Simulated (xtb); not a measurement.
xtb input file for Te(Cl)(SeH) (ClHSeTe), SMILES [SeH][Te]Cl, GFN2-xTB. 

```
$ xtb mol.xyz --gfn 2 --sp --chrg 0 --uhf 0 --json
$ cat mol.xyz
4

Te     0.48596790    -0.01762466     0.70494829
Cl     1.30248832    -1.69842819    -0.71443724
Se    -1.32332419     0.87569976    -0.71221632
H     -2.41960981     0.01596934    -0.29652317
```

It prints:

```
[banner left out]
          |                Calculation Setup                |
           -------------------------------------------------



           -------------------------------------------------
          |                 G F N 2 - x T B                 |
           -------------------------------------------------

        Reference                      10.1021/acs.jctc.8b01176
      * Hamiltonian:
        H0-scaling (s, p, d)           1.850000    2.230000    2.230000
        zeta-weighting                 0.500000
      * Dispersion:
        s8                             2.700000
        a1                             0.520000
        a2                             5.000000
        s9                             5.000000
      * Repulsion:
        kExp                           1.500000    1.000000
        rExp                           1.000000
      * Coulomb:
        alpha                          2.000000
        third order                    shell-resolved
        anisotropic                    true
        a3                             3.000000
        a5                             4.000000
        cn-shift                       1.200000
        cn-exp                         4.000000
        max-rad                        5.000000


          ...................................................
          :                      SETUP                      :
          :.................................................:
          :  # basis functions                  31          :
          :  # atomic orbitals                  28          :
          :  # shells                           10          :
          :  # electrons                        20          :
          :  max. iterations                   250          :
          :  Hamiltonian                  GFN2-xTB          :
          :  restarted?                      false          :
          :  GBSA solvation                  false          :
          :  PC potential                    false          :
          :  electronic temp.          300.0000000     K    :
          :  accuracy                    1.0000000          :
          :  -> integral cutoff          0.2500000E+02      :
          :  -> integral neglect         0.1000000E-07      :
          :  -> SCF convergence          0.1000000E-05 Eh   :
          :  -> wf. convergence          0.1000000E-03 e    :
          :  Broyden damping             0.4000000          :
          :  net charge                          0          :
          :  unpaired electrons                  0          :
          ...................................................

 iter      E             dE          RMSdq      gap      omega  full diag
   1    -11.3903533 -0.113904E+02  0.858E+00    3.15       0.0  T
   2    -11.3861138  0.423954E-02  0.622E+00    3.11       1.0  T
   3    -11.3284979  0.576159E-01  0.606E+00    3.08       1.0  T
   4    -11.3912291 -0.627312E-01  0.128E+00    3.20       1.0  T
   5    -11.3924667 -0.123765E-02  0.233E-01    3.22       1.0  T
   6    -11.3924749 -0.821979E-05  0.172E-01    3.23       1.0  T
   7    -11.3924927 -0.177611E-04  0.804E-02    3.22       1.0  T
   8    -11.3924965 -0.378646E-05  0.420E-02    3.22       1.2  T
   9    -11.3924977 -0.118751E-05  0.149E-02    3.22       3.4  T
  10    -11.3924978 -0.153131E-06  0.624E-03    3.22       8.0  T
  11    -11.3924979 -0.496496E-07  0.196E-03    3.22      25.6  T
  12    -11.3924979 -0.383261E-08  0.136E-03    3.22      36.7  T
  13    -11.3924979 -0.113548E-08  0.475E-04    3.22     105.4  T
  14    -11.3924979 -0.200311E-09  0.270E-04    3.22     185.2  T

   *** convergence criteria satisfied after 14 iterations ***

         #    Occupation            Energy/Eh            Energy/eV
      -------------------------------------------------------------
         1        2.0000           -1.0690197             -29.0895
       ...           ...                  ...                  ...
         4        2.0000           -0.4997286             -13.5983
         5        2.0000           -0.4916773             -13.3792
         6        2.0000           -0.4687182             -12.7545
         7        2.0000           -0.4581113             -12.4658
         8        2.0000           -0.4361839             -11.8692
         9        2.0000           -0.4036530             -10.9840
        10        2.0000           -0.3894548             -10.5976 (HOMO)
        11                         -0.2709578              -7.3731 (LUMO)
        12                         -0.2526432              -6.8748
        13                         -0.1945340              -5.2935
        14                         -0.0306485              -0.8340
        15                         -0.0126184              -0.3434
       ...                                ...                  ...
        28                          1.0559951              28.7351
      -------------------------------------------------------------
                  HL-Gap            0.1184970 Eh            3.2245 eV
             Fermi-level           -0.3302063 Eh           -8.9854 eV

 SCC (total)                   0 d,  0 h,  0 min,  0.006 sec
 SCC setup                      ...        0 min,  0.000 sec (  2.416%)
 Dispersion                     ...        0 min,  0.000 sec (  0.813%)
 classical contributions        ...        0 min,  0.000 sec (  0.375%)
 integral evaluation            ...        0 min,  0.001 sec ( 15.551%)
 iterations                     ...        0 min,  0.004 sec ( 58.415%)
 molecular gradient             ...        0 min,  0.001 sec ( 20.853%)
 printout                       ...        0 min,  0.000 sec (  1.351%)

         :::::::::::::::::::::::::::::::::::::::::::::::::::::
         ::                     SUMMARY                     ::
         :::::::::::::::::::::::::::::::::::::::::::::::::::::
         :: total energy             -11.380887838021 Eh    ::
         :: gradient norm              0.000087723574 Eh/a0 ::
         :: HOMO-LUMO gap              3.224466605182 eV    ::
         ::.................................................::
         :: SCC energy               -11.392497590743 Eh    ::
         :: -> isotropic ES            0.005973999826 Eh    ::
         :: -> anisotropic ES         -0.000101808237 Eh    ::
         :: -> anisotropic XC         -0.000280005673 Eh    ::
         :: -> dispersion             -0.003475390191 Eh    ::
         :: repulsion energy           0.011609752723 Eh    ::
         :: add. restraining           0.000000000000 Eh    ::
         :: total charge               0.000000000000 e     ::
         :::::::::::::::::::::::::::::::::::::::::::::::::::::

           -------------------------------------------------
          |                Property Printout                |
           -------------------------------------------------

    * Orbital Energies and Occupations

         #    Occupation            Energy/Eh            Energy/eV
      -------------------------------------------------------------
         1        2.0000           -1.0690197             -29.0895
         2        2.0000           -0.8593329             -23.3836
         3        2.0000           -0.7631068             -20.7652
         4        2.0000           -0.4997286             -13.5983
         5        2.0000           -0.4916773             -13.3792
         6        2.0000           -0.4687182             -12.7545
         7        2.0000           -0.4581113             -12.4658
         8        2.0000           -0.4361839             -11.8692
         9        2.0000           -0.4036530             -10.9840
        10        2.0000           -0.3894548             -10.5976 (HOMO)
Note: The following floating-point exceptions are signalling: IEEE_UNDERFLOW_FLAG IEEE_DENORMAL
normal termination of xtb
        11                         -0.2709578              -7.3731 (LUMO)
        12                         -0.2526432              -6.8748
        13                         -0.1945340              -5.2935
        14                         -0.0306485              -0.8340
        15                         -0.0126184              -0.3434
        16                         -0.0008032              -0.0219
        17                          0.0024124               0.0656
        18                          0.0069374               0.1888
        19                          0.0075234               0.2047
        20                          0.0075550               0.2056
        21                          0.0174275               0.4742
       ...                                ...                  ...
        28                          1.0559951              28.7351
      -------------------------------------------------------------
                  HL-Gap            0.1184970 Eh            3.2245 eV
             Fermi-level           -0.3302063 Eh           -8.9854 eV

     #   Z          covCN         q      C6AA      α(0)
     1  52 Te       1.724     0.154   409.550    37.413
     2  17 Cl       0.822    -0.131   103.167    15.538
     3  34 Se       1.827    -0.166   241.299    27.068
     4   1 H        0.924     0.143     1.437     1.875

 Mol. C6AA /au·bohr⁶  :       2211.758535
 Mol. C8AA /au·bohr⁸  :     163207.943574
 Mol. α(0) /au        :         81.893976


Wiberg/Mayer (AO) data.
largest (>0.10) Wiberg bond orders for each atom

 ---------------------------------------------------------------------------
     #   Z sym  total        # sym  WBO       # sym  WBO       # sym  WBO
 ---------------------------------------------------------------------------
     1  52 Te   2.520 --     3 Se   1.276     2 Cl   1.209
     2  17 Cl   1.282 --     1 Te   1.209
     3  34 Se   2.292 --     1 Te   1.276     4 H    0.944
     4   1 H    0.979 --     3 Se   0.944
 ---------------------------------------------------------------------------

Topologies differ in total number of bonds
Writing topology from bond orders to xtbtopo.mol

molecular dipole:
                 x           y           z       tot (Debye)
 q only:       -0.423       0.146       0.526
   full:       -0.028       0.010       0.843       2.145
molecular quadrupole (traceless):
                xx          xy          yy          xz          yz          zz
 q only:        2.309       2.551      -2.344       0.651      -0.314       0.035
  q+dip:        0.828       4.526      -1.813      -1.082       0.639       0.985
   full:        1.500       3.568      -2.427      -0.105       0.824       0.928


           -------------------------------------------------
          | TOTAL ENERGY              -11.380887838021 Eh   |
          | GRADIENT NORM               0.000087723574 Eh/α |
          | HOMO-LUMO GAP               3.224466605182 eV   |
           -------------------------------------------------

------------------------------------------------------------------------
------------------------------------------------------------------------
 total:
 SCF:
```

Self-consistency was reached.

Cost: about 0.05 core-seconds (a rough figure).
